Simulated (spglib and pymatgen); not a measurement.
This cell was written in a non-standard basis with a shifted origin.

```yaml
crystal:
  lattice:
    - [-3.78176, -3.78176, 15.32136]
    - [0.00000, 7.56351, -10.21424]
    - [-3.78176, -3.78176, 5.10712]
  atoms:
    - { symbol: O, position: [0.58478, 0.00834, 0.89899] }
    - { symbol: O, position: [0.05783, 0.58419, 0.81836] }
    - { symbol: O, position: [0.69763, 0.39042, 0.06396] }
    - { symbol: O, position: [0.28595, 0.58512, 0.72890] }
    - { symbol: O, position: [0.96686, 0.28616, 0.30839] }
    - { symbol: O, position: [0.80043, 0.20699, 0.20188] }
    - { symbol: O, position: [0.57324, 0.34472, 0.56587] }
    - { symbol: O, position: [0.04555, 0.70938, 0.69862] }
    - { symbol: O, position: [0.68063, 0.71031, 0.20220] }
    - { symbol: O, position: [0.30375, 0.08751, 0.45296] }
    - { symbol: O, position: [0.93790, 0.94978, 0.68201] }
    - { symbol: O, position: [0.59337, 0.90408, 0.40406] }
    - { symbol: P, position: [0.52640, 0.77605, 0.54305] }
    - { symbol: P, position: [0.95874, 0.51845, 0.73083] }
    - { symbol: P, position: [0.83378, 0.08611, 0.11339] }
    - { symbol: P, position: [0.52372, 0.20839, 0.28813] }
    - { symbol: Sr, position: [0.96066, 0.64725, 0.41885] }
    - { symbol: Tl, position: [0.04262, 0.14725, 0.33689] }
    - { symbol: Tl, position: [0.37870, 0.14725, 0.00081] }
```

### Question
Reduce this cell to its standard setting and name the space group.

### Answer
Tetragonal, point group -4, Pearson symbol tI38; the primitive cell holds 19 atoms. Sites, in one of the equivalent choices of origin:

Space group I-4 (No. 82); a = 7.564 Å, b = 7.564 Å, c = 10.214 Å, α = 90.00°, β = 90.00°, γ = 90.00°

| atom | site | symmetry | x | y | z |
|---|---|---|---|---|---|
| Sr | 2a | -4.. | 0.0000 | 0.0000 | 0.0000 |
| Tl | 4f | 2.. | 0.5000 | 0.0000 | 0.0820 |
| P | 8g | 1 | 0.1550 | 0.2838 | 0.2819 |
| O | 8g | 1 | 0.1910 | 0.4479 | 0.1848 |
| O | 8g | 1 | 0.1823 | 0.1202 | 0.2051 |
| O | 8g | 1 | 0.2483 | 0.3114 | 0.4086 |

Structure: Materials Project mp-1208595, relaxed with DFT. (spglib and pymatgen; tolerance 0.01 Å.)
